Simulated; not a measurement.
# 1T-TiSTe monolayer in a perpendicular field

What dipole does a perpendicular field induce in the 1T-TiSTe monolayer? A positive field points along +c.

Program: an electronic-structure code. Level of theory: plane-wave DFT, PBE-D3(BJ), built-in PAW, in the first sound run; inputs show where later runs differ. Results are calculated unless marked as measured.

### 1. The starting structure

The cell holds 3 atoms: 1 Te, 1 Ti and 1 S. Its edges and angles: a = 3.580 Å, b = 3.580 Å, c = 37.772 Å, α = 90.0°, β = 90.0°, γ = 120.0°. Vacuum lies along c.

### 2. Relaxing the slab

The starting cell is a guess, so the in-plane lattice and the atoms are relaxed first, with the slab cut off from its images along the normal.

The input, input.yaml:

```yaml
crystal:
  lattice:
    - [3.58, 0.0, 0.0]
    - [-1.79, 3.1003709455, 0.0]
    - [0.0, 0.0, 37.7717493305]
  atoms:
    - { symbol: Te, position: [0.6666666667, 0.3333333333, 0.4553667835] }
    - { symbol: Ti, position: [0.0, 0.0, 0.5069313104] }
    - { symbol: S, position: [0.3333333333, 0.6666666667, 0.5446332165] }
  periodic: [true, true, false]
kpoints:
  mp_grid: { grid: [12, 12, 1] }
hamiltonian:
  xc: pbe
  dispersion: d3bj
scf:
  occupations: { method: fermi_dirac, width: 0.05 }
  convergence: { dr2_threshold: 1.0e-09 }
relax:
  f_tol: 0.004
  max_steps: 90
  cell: {}
output:
  write_potential: true
  write_density: true
  volumetric_format: npy
```

Command:

```console
$ dft run input.yaml --threads 2 --pin off --max-ram 3072MiB --backend cpu --events-out ev --progress --plain --runs-dir out
```

Numbers of over 12 decimals in the logs are rounded to 6 here.

Log:

```text
Warning: relax.cell: scf.convergence.dr2_threshold = 1e-9 eV is looser than the 1.67781781514e-10 eV advised for a relaxation that steers and ends on the stress (1e-10 eV for each atom of the cell: 3, times the square of relax.cell.stress_2d_tol = 0.05 N/m over 13.4 Å (the atoms' height at the walk's start and 5 Å past either face), 3.739e-2 GPa, over a crystal's default 0.05). What an SCF threshold leaves in a stress goes as its square root, and in the free energy as the threshold itself, and one threshold admits the most on a small cell: [figures from the program's tests cut] Set scf.convergence.dr2_threshold to 1.67781781514e-10 eV or tighter. [rest of the remark cut]
Engine: dft, x86_64-unknown-linux-gnu
Pseudopotentials: kind: paw
Pseudopotential: Te, paw, valence charge 16, recommended cutoff 420 eV (normal), Te.paw
Pseudopotential: Ti, paw, valence charge 12, recommended cutoff 420 eV (normal), Ti.paw
Pseudopotential: S, paw, valence charge 6, recommended cutoff 420 eV (normal), S.paw
Functional definition: PBE
  parameter kappa = 0.804
  parameter beta = 0.066725
  exchange = pbe_x(kappa = kappa, mu = beta*pi^2/3)
  correlation = pbe_c(beta = beta)
Crystal: 3 atoms, lattice volume = 419.241 Å³
Basis set: ecut = 420 eV, 8077 PW (Γ), exchange–correlation on 48×48×512 points (8 copies of the dense FFT grid, shifted against one another)
Bands: 21, of which v1, the nominal top of the filled ones, is band 17 counted from 1 (16 counted from 0)
Symmetry: 6 space group operations
Space group: P3m1 (ITA 156), of the structure as read, at distance tolerance 7.5e-5 Å
k-points: 19 of 144 (time reversal used)
Non-local potential: Te, projectors of the file, l = 0: 2, l = 1: 2, l = 2: 2, l = 3: 2
Non-local potential: Ti, projectors of the file, l = 0: 3, l = 1: 2, l = 2: 3, l = 3: 1
Non-local potential: S, projectors of the file, l = 0: 2, l = 1: 2, l = 2: 2
PAW form: soft (Blöchl's): semilocal exchange-correlation on the pseudo side does not see the compensation charge
PAW one-centre angular grid: Te, 590 points (default); XC on 64 Gauss nodes
PAW one-centre angular grid: Ti, 590 points (default); XC on 64 Gauss nodes
PAW one-centre angular grid: S, 110 points (default); XC on 64 Gauss nodes
Initial density: superposition of atomic densities (neutral atoms: chi_scale 0, normalization atom), corrected by the library's trained network
Initial wavefunctions: pseudopotential atomic-orbital guess
Functional: x = pbe(κ = 0.804, μ = 0.219515), c = pbe(β = 0.066725)
SCF iter   1: F=—  HF=-10385.547537 eV  |F-HF|=—  |Δ(HF+E_count)|=         —  Δρ=2.62e-3  dr2=4.96e-1  ethr=1.77e-3  ⟨swp⟩=13.8  Hψ=3002  notcnv=0
preconditioner: auto → LDOS  [metal: Δε(μ)=0.094 eV  Ē_g=6.225 eV  σ=0.050 eV  W_gap=0.43  n_scr=20 (ndim 8)  ℏωp=7.3 eV  f_vac=0.801  D(μ)=1.10/eV (n_scr^D=8)  β→1.0]
SCF iter   2: F=—  HF=-10385.719429 eV  |F-HF|=—  |Δ(HF+E_count)|=   1.72e-1  Δρ=8.79e-3  dr2=3.12e0  ethr=1.46e-3  ⟨swp⟩=4.0  Hψ=839  notcnv=0  recentre
SCF iter   3: F=—  HF=-10385.515097 eV  |F-HF|=—  |Δ(HF+E_count)|=   2.04e-1  Δρ=1.08e-3  dr2=4.21e-2  ethr=1.46e-3  ⟨swp⟩=3.4  Hψ=756  notcnv=0
SCF iter   4: F=—  HF=-10385.512146 eV  |F-HF|=—  |Δ(HF+E_count)|=   2.95e-3  Δρ=2.83e-4  dr2=5.94e-4  ethr=1.24e-4  ⟨swp⟩=2.1  Hψ=738  notcnv=0
SCF iter   5: F=—  HF=-10385.512332 eV  |F-HF|=—  |Δ(HF+E_count)|=   1.87e-4  Δρ=9.55e-5  dr2=1.23e-4  ethr=1.75e-6  ⟨swp⟩=3.8  Hψ=908  notcnv=0
SCF iter   6: F=—  HF=-10385.512348 eV  |F-HF|=—  |Δ(HF+E_count)|=   1.59e-5  Δρ=3.85e-5  dr2=9.80e-6  ethr=3.62e-7  ⟨swp⟩=2.8  Hψ=683  notcnv=0
SCF iter   7: F=—  HF=-10385.512354 eV  |F-HF|=—  |Δ(HF+E_count)|=   6.15e-6  Δρ=1.03e-5  dr2=7.72e-7  ethr=2.88e-8  ⟨swp⟩=2.6  Hψ=677  notcnv=0
SCF iter   8: F=—  HF=-10385.512414 eV  |F-HF|=—  |Δ(HF+E_count)|=   5.92e-5  Δρ=2.39e-6  dr2=1.98e-8  ethr=2.27e-9  ⟨swp⟩=3.2  Hψ=739  notcnv=0
SCF iter   9: F=—  HF=-10385.512414 eV  |F-HF|=—  |Δ(HF+E_count)|=   7.34e-8  Δρ=7.85e-7  dr2=2.97e-9  ethr=5.81e-11  ⟨swp⟩=4.1  Hψ=1030  notcnv=0
SCF iter  10: F=-10385.512414 eV  HF=-10385.512414 eV  |F-HF|=6.88e-9  |Δ(HF+E_count)|=   1.56e-8  Δρ=2.43e-7  dr2=3.06e-10  ethr=2.94e-12  ⟨swp⟩=11.3  Hψ=2818  notcnv=0
SCF 1 converged in 10 iterations: F = -10385.512414 eV  dr2 = 3.06e-10
  greatest PAW one-centre occupation: 0.999 electrons in one spin orbital (limit 2), on the Ti atom at site 1 (counted from 0), in its partial waves of l = 0
relax step   1: F+E_penalty+E_count = -10385.51241380 eV  Δ(F+E_penalty+E_count) = +0.000e0 eV  max|allowed force component| = 1.633e0 eV/Å  Δτ_max = 0.0000 Å  P = -3.609 N/m  Ω = 419.241 Å³  fix = [c, alpha, beta]  reactions: c -0.000 N/m  (10 SCF iters, accepted)
Crystal: 3 atoms, lattice volume = 416.480 Å³
Basis set: ecut = 420 eV, 8029 PW (Γ), exchange–correlation on 48×48×512 points (8 copies of the dense FFT grid, shifted against one another)
Initial density: handed on by an earlier stage of this run
Initial wavefunctions: those handed on with the density
iter 1 solved again at ethr=1.55e-3 eV; its pass at ethr=3.10e-3 eV (dr2=5.26e-1 eV) is discarded
SCF iter   1: F=—  HF=-10385.730149 eV  |F-HF|=—  |Δ(HF+E_count)|=         —  Δρ=6.98e-3  dr2=5.40e-1  ethr=1.55e-3  ⟨swp⟩=1.5  Hψ=3596  notcnv=0
preconditioner: auto → LDOS  [insulator: Δε(μ)=0.200 eV  Ē_g=6.517 eV  σ=0.050 eV  W_gap=0.75  n_scr=20 (ndim 8)  ℏωp=7.3 eV  f_vac=0.811  D(μ)=0.73/eV (n_scr^D=6)  ε∞_Penn≈2.2  β→1.0]
SCF iter   2: F=—  HF=-10385.839519 eV  |F-HF|=—  |Δ(HF+E_count)|=   1.09e-1  Δρ=1.12e-2  dr2=1.67e0  ethr=1.55e-3  ⟨swp⟩=4.5  Hψ=823  notcnv=0  defer=1  recentre
SCF iter   3: F=—  HF=-10385.672714 eV  |F-HF|=—  |Δ(HF+E_count)|=   1.67e-1  Δρ=2.88e-3  dr2=1.53e-1  ethr=1.55e-3  ⟨swp⟩=3.8  Hψ=810  notcnv=0
SCF iter   4: F=—  HF=-10385.658581 eV  |F-HF|=—  |Δ(HF+E_count)|=   1.41e-2  Δρ=5.63e-4  dr2=1.18e-3  ethr=4.50e-4  ⟨swp⟩=2.9  Hψ=731  notcnv=0
SCF iter   5: F=—  HF=-10385.658710 eV  |F-HF|=—  |Δ(HF+E_count)|=   1.29e-4  Δρ=2.12e-4  dr2=3.84e-4  ethr=3.47e-6  ⟨swp⟩=3.9  Hψ=887  notcnv=0
SCF iter   6: F=—  HF=-10385.658703 eV  |F-HF|=—  |Δ(HF+E_count)|=   7.27e-6  Δρ=4.93e-5  dr2=1.69e-5  ethr=1.13e-6  ⟨swp⟩=2.3  Hψ=547  notcnv=0
SCF iter   7: F=—  HF=-10385.658769 eV  |F-HF|=—  |Δ(HF+E_count)|=   6.66e-5  Δρ=9.75e-6  dr2=5.30e-7  ethr=4.96e-8  ⟨swp⟩=3.5  Hψ=810  notcnv=0
SCF iter   8: F=—  HF=-10385.658832 eV  |F-HF|=—  |Δ(HF+E_count)|=   6.26e-5  Δρ=3.45e-6  dr2=6.19e-8  ethr=1.56e-9  ⟨swp⟩=3.5  Hψ=940  notcnv=0
SCF iter   9: F=—  HF=-10385.658832 eV  |F-HF|=—  |Δ(HF+E_count)|=   1.93e-7  Δρ=7.82e-7  dr2=3.59e-9  ethr=1.82e-10  ⟨swp⟩=3.1  Hψ=761  notcnv=0
[...]
iter 1 solved again at ethr=1.32e-4 eV; its pass at ethr=3.10e-3 eV (dr2=4.50e-2 eV) is discarded
SCF iter   1: F=—  HF=-10385.717045 eV  |F-HF|=—  |Δ(HF+E_count)|=         —  Δρ=2.19e-3  dr2=4.35e-2  ethr=1.32e-4  ⟨swp⟩=2.2  Hψ=3378  notcnv=0
preconditioner: auto → LDOS  [metal: Δε(μ)=0.073 eV  Ē_g=6.659 eV  σ=0.050 eV  W_gap=0.33  n_scr=20 (ndim 8)  ℏωp=7.3 eV  f_vac=0.805  D(μ)=1.36/eV (n_scr^D=8)  β→1.0]
SCF iter   2: F=—  HF=-10385.712571 eV  |F-HF|=—  |Δ(HF+E_count)|=   4.47e-3  Δρ=1.04e-3  dr2=9.50e-3  ethr=1.28e-4  ⟨swp⟩=3.2  Hψ=688  notcnv=0
SCF iter   3: F=—  HF=-10385.711820 eV  |F-HF|=—  |Δ(HF+E_count)|=   7.52e-4  Δρ=2.32e-4  dr2=7.24e-4  ethr=2.79e-5  ⟨swp⟩=3.1  Hψ=778  notcnv=0
SCF iter   4: F=—  HF=-10385.711807 eV  |F-HF|=—  |Δ(HF+E_count)|=   1.27e-5  Δρ=1.23e-4  dr2=4.12e-4  ethr=2.13e-6  ⟨swp⟩=3.5  Hψ=839  notcnv=0
SCF iter   5: F=—  HF=-10385.711767 eV  |F-HF|=—  |Δ(HF+E_count)|=   4.06e-5  Δρ=3.50e-5  dr2=5.00e-6  ethr=1.21e-6  ⟨swp⟩=2.4  Hψ=490  notcnv=0
SCF iter   6: F=—  HF=-10385.711760 eV  |F-HF|=—  |Δ(HF+E_count)|=   6.46e-6  Δρ=1.67e-5  dr2=1.18e-6  ethr=1.47e-8  ⟨swp⟩=3.5  Hψ=883  notcnv=0
SCF iter   7: F=—  HF=-10385.711819 eV  |F-HF|=—  |Δ(HF+E_count)|=   5.92e-5  Δρ=4.15e-6  dr2=4.87e-8  ethr=3.48e-9  ⟨swp⟩=3.1  Hψ=822  notcnv=0
SCF iter   8: F=—  HF=-10385.711819 eV  |F-HF|=—  |Δ(HF+E_count)|=   2.18e-7  Δρ=1.02e-6  dr2=5.46e-9  ethr=1.43e-10  ⟨swp⟩=3.1  Hψ=847  notcnv=0
SCF iter   9: F=-10385.711819 eV  HF=-10385.711819 eV  |F-HF|=7.06e-9  |Δ(HF+E_count)|=   2.88e-8  Δρ=3.00e-7  dr2=3.67e-10  ethr=2.94e-12  ⟨swp⟩=12.8  Hψ=3183  notcnv=0
SCF 3 converged in 9 iterations: F = -10385.711819 eV  dr2 = 3.67e-10
relax step   3: F+E_penalty+E_count = -10385.71181948 eV  Δ(F+E_penalty+E_count) = -5.299e-2 eV  max|allowed force component| = 3.496e-2 eV/Å  Δτ_max = 0.0854 Å  P = -0.305 N/m  Ω = 411.580 Å³  energy of the carried Pulay correction = +1.286e-4 eV  fix = [c, alpha, beta]  reactions: c -0.000 N/m  (9 SCF iters, accepted)
[...]
relax step   4: F+E_penalty+E_count = -10385.71238896 eV  Δ(F+E_penalty+E_count) = -5.695e-4 eV  max|allowed force component| = 2.343e-2 eV/Å  Δτ_max = 0.0023 Å  P = -0.077 N/m  Ω = 409.795 Å³  energy of the carried Pulay correction = +1.589e-4 eV  fix = [c, alpha, beta]  reactions: c -0.000 N/m  (7 SCF iters, accepted)
[...]
relax step   5: F+E_penalty+E_count = -10385.71249644 eV  Δ(F+E_penalty+E_count) = -1.075e-4 eV  max|allowed force component| = 3.799e-3 eV/Å  Δτ_max = 0.0031 Å  P = +0.025 N/m  Ω = 408.586 Å³  energy of the carried Pulay correction = +1.795e-4 eV  fix = [c, alpha, beta]  reactions: c +0.000 N/m  (7 SCF iters, accepted)
Initial wavefunctions: pseudopotential atomic-orbital guess (no wavefunctions were taken with the density)
iter 1 solved again at ethr=1.09e-6 eV; its pass at ethr=3.10e-3 eV (dr2=3.71e-4 eV) is discarded
SCF iter   1: F=—  HF=-10385.712254 eV  |F-HF|=—  |Δ(HF+E_count)|=         —  Δρ=9.15e-6  dr2=4.86e-8  ethr=1.09e-6  ⟨swp⟩=5.4  Hψ=4666  notcnv=0
eigensolver tolerance schedule: the retry pair's looser diagonalisation over-reported the residual by 7634.80 of it (diagonalisation noise at an unbounded share of the residual, at the tolerance the schedule requests for it); recorded, not acted on — ethr = c·dr2/N_el stays at c = 1.0e-1
preconditioner: auto → LDOS  [metal: Δε(μ)=0.070 eV  Ē_g=6.641 eV  σ=0.050 eV  W_gap=0.32  n_scr=20 (ndim 8)  ℏωp=7.3 eV  f_vac=0.806  D(μ)=1.38/eV (n_scr^D=8)  β→1.0]
SCF iter   2: F=—  HF=-10385.712295 eV  |F-HF|=—  |Δ(HF+E_count)|=   4.08e-5  Δρ=2.32e-6  dr2=2.90e-8  ethr=1.43e-10  ⟨swp⟩=5.2  Hψ=1358  notcnv=0
SCF iter   3: F=—  HF=-10385.712295 eV  |F-HF|=—  |Δ(HF+E_count)|=   8.44e-9  Δρ=1.15e-6  dr2=4.67e-8  ethr=8.52e-11  ⟨swp⟩=2.9  Hψ=794  notcnv=0
SCF iter   4: F=—  HF=-10385.712295 eV  |F-HF|=—  |Δ(HF+E_count)|=   4.54e-9  Δρ=6.17e-7  dr2=1.46e-9  ethr=8.52e-11  ⟨swp⟩=2.8  Hψ=557  notcnv=0
SCF iter   5: F=-10385.712295 eV  HF=-10385.712295 eV  |F-HF|=2.46e-9  |Δ(HF+E_count)|=   5.89e-9  Δρ=1.56e-7  dr2=1.03e-10  ethr=2.94e-12  ⟨swp⟩=16.0  Hψ=3535  notcnv=0
SCF 6 converged in 5 iterations: F = -10385.712295 eV  dr2 = 1.03e-10
relax step   6: F+E_penalty+E_count = -10385.71229515 eV  Δ(F+E_penalty+E_count) = +2.013e-4 eV  max|allowed force component| = 3.845e-3 eV/Å  Δτ_max = 0.0000 Å  P = +0.027 N/m  Ω = 408.586 Å³  fix = [c, alpha, beta]  reactions: c +0.000 N/m  stress off target by 2.71e-2 N/m on what of the cell is left free  SCF on the basis re-selected at this cell (its energy is not comparable with the rows above)  (5 SCF iters)
basis re-selected at this cell: Δ(F+E_penalty+E_count) = +2.013e-4 eV, ΔP = +0.002 N/m vs the last step (what re-selecting the basis moved, of the pressure what is left beyond the Pulay correction that the steps carried, after the strain that the cell walked since its last selection, with what the two solves' SCF thresholds leave and, on support functions, any second-order correction that the steps lacked; it is no m [...]
WARN: The output density's exchange-correlation potential varies sharply where the density is thin. Do not read a vacuum level from v_tot or v_xc, or from such a field of the output density. On a cell that repeats whose density bears no net charge and no dipole along the vacuum's axis use v_es (v_loc + v_h of the components); under efield.dipole_correction with no amplitude use v_es + v_field, which holds any externa [...]
SCF converged after 5 iterations
Free energy (F): -10385.712295 eV
Harris-Foulkes:  -10385.712295 eV  (|F-HF|=2.46e-9)
Internal energy: -10385.701172 eV  (E = F + TS)
E sigma→0 (E₀):  -10385.706734 eV
Entropy (-TS):   -0.011123 eV (-3.708 meV/atom)
Fermi energy:    -4.854017 eV
--- Per-component energies (eV) ---
  E_band       = -934.637601
  E_kinetic    = 560.335376
  E_local      = -78649.827788  (includes V_loc(G=0)·N_el)
  E_nonlocal   = -274.399215
  E_hartree    = 39149.482529
  E_xc         = -319.734164
  E_vxc        = -314.627160  (∫ρ·V_xc dr)
  E_paw        = -6309.866498  (= ΣΔE_a)
  E_vpaw       = -555.083725  (= ΣTr[D̂ρ^β])
  E_aug_tail   = -0.000057  (compensation charges beyond the density's cutoff)
  E_ewald      = 35459.263459
  E_disp       = -0.954816  (pairwise vdW)
  E_smearing   = -0.011123  (= −TS)
  E_closure    = -0.000000  (closes the sum)
  Σ components = -10385.712295   (vs F -10385.712295, Δ=0.00e0)
--- Forces (eV/Å), atoms counted from 1 ---
  atom   1  Te    -0.00000000     0.00000000    -0.00062716
  atom   2  Ti     0.00000000    -0.00000000    -0.00321751
  atom   3  S      0.00000000    -0.00000000     0.00384516
  max |Σ_I F_I| component: 4.84e-7 eV/Å
--- 2D stress c σ (N/m, compression-positive) ---
        0.027092       0.000000      -0.000000
        0.000000       0.027092       0.000000
       -0.000000       0.000000       0.000000
  P = ½ c Tr σ = 0.0271 N/m
--- Band table (eV; the first three rows and the last of 19) ---
  k-point 0: bands = [... 13 lower, -7.8773, -7.0810, -4.5911, -4.5911, -3.8381, -3.7967, -3.7967, -1.3355]
  k-point 1: bands = [... 13 lower, -7.8652, -6.8876, -4.9967, -4.7954, -4.2282, -3.6365, -3.4773, -1.7857]
  k-point 2: bands = [... 13 lower, -7.8413, -6.6845, -6.0688, -5.1310, -4.4120, -3.4704, -3.4547, -2.2889]
  k-point 18: bands = [... 13 lower, -9.1175, -8.0937, -7.5024, -7.1920, -3.9304, -3.8526, -3.7898, -2.4953]
  the weakly bound empty levels are not read free of the cell's end (no_gap_told)
--- Relaxed structure (5 steps of the walk, 5 accepted, 1 SCFs on fresh bases) ---
  F+E_penalty+E_count = -10385.71229515 eV   max|allowed force component| = 3.845e-3 eV/Å   (the final SCF, on the basis selected at the relaxed cell)
  cell:  # Å, volume = 408.5862 Å³
    - [3.534215, -3.3887535533487537e-18, 0]
    - [-1.767108, 3.060720, 0]
    - [0, 0, 37.7717493305]
  atoms:
    - { symbol: Te, position: [0.666667, 0.333333, 0.457657] }
    - { symbol: Ti, position: [9.750439807969711e-19, 0, 0.508180] }
    - { symbol: S, position: [0.333333, 0.666667, 0.541095] }
```

Elapsed: 27 s, on 2 threads of Intel Xeon 6975P-C (Granite Rapids), shared host; peak memory 0.77 GiB.

Relaxation path:

```
step  energy less that of the first step (eV)  largest force component (eV/Å)  volume (Å³)
   1                                   0.0000                          1.6332       419.24
   2                                  -0.1464                          0.9529       416.48
   3                                  -0.1994                          0.0350       411.58
   4                                  -0.2000                          0.0234       409.80
   5                                  -0.2001                          0.0038       408.59
  6*                                  -0.1999                          0.0038       408.59
```

Relaxation steps marked * repeat the geometry before them on a plane-wave basis chosen anew for their cell, so energy and pressure can jump there.

The run keeps the 6 symmetry operations that it works with, so distortions that break them were not tested.

```
cell as run  before  after  change
      a (Å)   3.580  3.534  -1.3 %
      b (Å)   3.580  3.534  -1.3 %
```

The atoms that moved most (Å, along periodic axes as changes of fractional coordinates times the final cell, across vacuum about the mean position):

```
atom     dx     dy      dz  length
  S3  0.000  0.000  -0.134   0.134
 Te1  0.000  0.000   0.086   0.086
 Ti2  0.000  0.000   0.047   0.047
```

Final coordinates:

```cif
data_structure
_symmetry_space_group_name_H-M 'P 1'
_symmetry_Int_Tables_number 1
_cell_length_a 3.5342
_cell_length_b 3.5342
_cell_length_c 37.7717
_cell_angle_alpha 90.000
_cell_angle_beta 90.000
_cell_angle_gamma 120.000
_cell_volume 408.59
loop_
_atom_site_label
_atom_site_type_symbol
_atom_site_fract_x
_atom_site_fract_y
_atom_site_fract_z
_atom_site_occupancy
Te1 Te 0.66667 0.33333 0.45766 1
Ti2 Ti 0.00000 0.00000 0.50818 1
S3 S 0.33333 0.66667 0.54109 1
```

This step gave:

```yaml
energy_at_zero_smearing: -10385.7067 eV
```

The lattice constant a goes from 3.580 to 3.534 Å.

[end of part 1 of 4]

[Logs are printed without paths, hosts, clocks, repeated set-up lines and the standing remarks that a program may print on its own settings, such as how far it seeks lower states.]

[Hosts, paths, dates, database ids (printed as entryN), source tags and the programs' standing remarks are cut or masked in the printed files.]

[Maps of the electrostatic potential energy from the program leave out the sawtooth potential of an applied field or a dipole correction, so their vacuum need not be flat; planar profiles and work functions include it.]
